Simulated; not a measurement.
## Sensitivity of the G0W0 gap of HfSi2N4 (monolayer)

A base run on HfSi2N4 (monolayer), then changed inputs.

Calculated with an electronic-structure code; G0W0 on PBE, plane waves, PAW; PAW set soft_1.

Report form: the programs' logs are mostly left out.

In doubt: GW ran without a cut-off Coulomb interaction for the vacuum (step 4), so the values of those runs are not to be relied on.

**1. The structure**

The cell holds 7 atoms: 1 Hf, 4 N and 2 Si. Cell: a = 3.045 Å, b = 3.045 Å, c = 37.000 Å, α = 90.0°, β = 90.0°, γ = 120.0°. Vacuum lies along c.

Coordinates:

```cif
data_structure
_symmetry_space_group_name_H-M 'P 1'
_symmetry_Int_Tables_number 1
_cell_length_a 3.0454
_cell_length_b 3.0454
_cell_length_c 37.0000
_cell_angle_alpha 90.000
_cell_angle_beta 90.000
_cell_angle_gamma 120.000
_cell_volume 297.18
loop_
_atom_site_label
_atom_site_type_symbol
_atom_site_fract_x
_atom_site_fract_y
_atom_site_fract_z
_atom_site_occupancy
Hf1 Hf 0.00000 0.00000 0.50000 1
N2 N 0.33333 0.66667 0.53312 1
N3 N 0.66667 0.33333 0.46688 1
Si4 Si 0.33333 0.66667 0.58045 1
Si5 Si 0.66667 0.33333 0.41955 1
N6 N 0.66667 0.33333 0.59335 1
N7 N 0.33333 0.66667 0.40665 1
```

The structure was relaxed with PBE. The runs that relaxed it are not among those shown. Spin-orbit coupling is left out unless a step names it. The Coulomb interaction is cut off across the vacuum.

**2. The base run: 3×3×1 mesh, 164 empty bands, screening to 39 eV, PAW set soft_1 files**

G0W0 replaces the xc potential by the self-energy, built once from these orbitals. Only a window of levels is corrected, while the sums run over the empty bands that the input names. This step takes PAW set soft_1 files.

input.yaml

```yaml
crystal:
  lattice:
    - [3.0453984534, 0.0, 0.0]
    - [-1.5226992267, 2.6373924253, 0.0]
    - [0.0, 0.0, 37.0]
  atoms:
    - { symbol: Hf, position: [0.0, 0.0, 0.5] }
    - { symbol: "N", position: [0.3333333333, 0.6666666667, 0.5331165169] }
    - { symbol: "N", position: [0.6666666667, 0.3333333333, 0.4668834831] }
    - { symbol: Si, position: [0.3333333333, 0.6666666667, 0.5804491787] }
    - { symbol: Si, position: [0.6666666667, 0.3333333333, 0.4195508213] }
    - { symbol: "N", position: [0.6666666667, 0.3333333333, 0.5933548692] }
    - { symbol: "N", position: [0.3333333333, 0.6666666667, 0.4066451308] }
  periodic: [true, true, false]
kpoints:
  mp_grid: { grid: [3, 3, 1] }
hamiltonian:
  xc: pbe
  pseudopotentials: { kind: paw, paw: { folder: soft_1 } }
scf:
  occupations: { method: fixed }
gw:
  n_empty_bands: 164
  ecut_chi: 39.0
  qp_bands: [v2, c2]
  qp_kpoints: band_edges
  screening: { model: contour_deformation }
```

Launch:

```
> dft run input.yaml --threads 4 --pin off --max-ram 17510MiB --backend cpu --events-out ev --progress --plain --runs-dir out
```

The job ended after 6.7 s (4 threads of Arm Neoverse V2, shared host; peak memory 0.88 GiB).

Numbers from this step:

- bands summed: 191
- plane waves in the screening matrix: 187
- q-points in the mesh: 9
- G0W0 gap on the mesh: 2.056 eV
- k of the valence top: 0, 0, 0
- k of the conduction bottom: 0, 0.3333, 0
- starting gap on the mesh: 1.532 eV
- Z at the valence top: 0.7456
- Z at the conduction bottom: 0.7719
- least direct G0W0 gap on the computed points: 2.841 eV

The gap on the mesh goes from 1.53 eV to 2.06 eV, a correction of +0.52 eV. Between the two edge states, bare exchange in place of the xc potential would open the gap by 8.16 eV, and correlation takes back 7.63 eV.

**3. Variant: taller cell**

The cell differs from the one that the last finished run ended in (c 37.000 → 49.000 Å).

input.yaml

```yaml
crystal:
  lattice:
    - [3.0453984534, 0.0, 0.0]
    - [-1.5226992267, 2.6373924253, 0.0]
    - [0.0, 0.0, 49.0]
  atoms:
    - { symbol: Hf, position: [0.0, 0.0, 0.5] }
    - { symbol: "N", position: [0.3333333333, 0.6666666667, 0.5250063495] }
    - { symbol: "N", position: [0.6666666667, 0.3333333333, 0.4749936505] }
    - { symbol: Si, position: [0.3333333333, 0.6666666667, 0.560747339] }
    - { symbol: Si, position: [0.6666666667, 0.3333333333, 0.439252661] }
    - { symbol: "N", position: [0.6666666667, 0.3333333333, 0.5704924523] }
    - { symbol: "N", position: [0.3333333333, 0.6666666667, 0.4295075477] }
  periodic: [true, true, false]
kpoints:
  mp_grid: { grid: [3, 3, 1] }
hamiltonian:
  xc: pbe
  pseudopotentials: { kind: paw, paw: { folder: soft_1 } }
scf:
  occupations: { method: fixed }
gw:
  n_empty_bands: 217
  ecut_chi: 39.0
  qp_bands: [v2, c2]
  qp_kpoints: band_edges
  screening: { model: contour_deformation }
```

Wall time 11 s (4 threads); peak memory 1.2 GiB; 42 s of CPU time.

The G0W0 gap on the mesh is 2.056 eV.

Against the base:

```csv
setting,base,variant
empty bands,164,217
cell height (Å),37.0,49.0
```

```csv
quantity,variant,base
starting gap on the mesh,1.532,1.532
G0W0 gap on the mesh,2.056,2.056
least direct G0W0 gap on the computed points,2.840,2.841
Z at the valence top,0.746,0.746
Z at the conduction bottom,0.772,0.772
```

**4. Variant: repeated sheets, Coulomb interaction not cut**

The cell differs from the one that the last finished run ended in (c 49.000 → 14.900 Å).

input.yaml

```yaml
crystal:
  lattice:
    - [3.0453984534, 0.0, 0.0]
    - [-1.5226992267, 2.6373924253, 0.0]
    - [0.0, 0.0, 14.9]
  atoms:
    - { symbol: Hf, position: [0.0, 0.0, 0.5] }
    - { symbol: "N", position: [0.3333333333, 0.6666666667, 0.5822356459] }
    - { symbol: "N", position: [0.6666666667, 0.3333333333, 0.4177643541] }
    - { symbol: Si, position: [0.3333333333, 0.6666666667, 0.6997731284] }
    - { symbol: Si, position: [0.6666666667, 0.3333333333, 0.3002268716] }
    - { symbol: "N", position: [0.6666666667, 0.3333333333, 0.7318208162] }
    - { symbol: "N", position: [0.3333333333, 0.6666666667, 0.2681791838] }
  periodic: [true, true, true]
kpoints:
  mp_grid: { grid: [3, 3, 1] }
hamiltonian:
  xc: pbe
  pseudopotentials: { kind: paw, paw: { folder: soft_1 } }
scf:
  occupations: { method: fixed }
gw:
  n_empty_bands: 66
  ecut_chi: 39.0
  qp_bands: [v2, c2]
  qp_kpoints: band_edges
  screening: { model: contour_deformation }
```

The job ended after 1.8 s (4 threads; peak memory 0.46 GiB).

Against the base:

```csv
setting,base,variant
empty bands,164,66
cell height (Å),37.0,14.9
Coulomb cut-off,across the vacuum,none
```

```csv
quantity,variant,base
starting gap on the mesh,1.532,1.532
G0W0 gap on the mesh,2.169,2.056
least direct G0W0 gap on the computed points,2.925,2.841
Z at the valence top,0.751,0.746
Z at the conduction bottom,0.778,0.772
```

**5. Results**

- base: 2.06 eV, 6.7 s
- taller cell: 2.06 eV, 11 s
- repeated sheets, Coulomb interaction not cut: 2.17 eV, 1.8 s

In words: Taller cell: the gap moves by −0.0002 eV. The variant differs from the base in empty bands and cell height together, so the change can't be laid to one of them. Repeated sheets, Coulomb interaction not cut: the gap moves by +0.11 eV and the time by a factor of 0.26; such settings are too crude to quote. The variant differs from the base in empty bands, cell height and Coulomb cut-off together, so the change can't be laid to one of them. All runs here use a coarse mesh and modest cutoffs; they test settings and are not final values. Mesh or cutoff lie under what a gap needs, so these runs test behaviour and cost; their gaps are not to be quoted. The mesh in the plane is coarse for a sheet; gap and any exciton binding can still move on denser ones. The many-body steps are scalar-relativistic: spin-orbit coupling is not in them.

[Paths, hosts, dates, memory and timing lines, banners, echoed tables and standing remarks are left out of the program output.]

[Logs are printed without paths, hosts, clocks, repeated set-up lines and the standing remarks that a program may print on its own settings, such as how far it seeks lower states.]

[Runs of the session that timed out or met a known fault of the program may be left out.]

[Cells called generated may have been cut or substituted from an entry of the Crystallography Open Database or the Materials Project.]

[Hosts, paths, dates, database ids (printed as entryN), source tags and the programs' standing remarks are cut or masked in the printed files.]
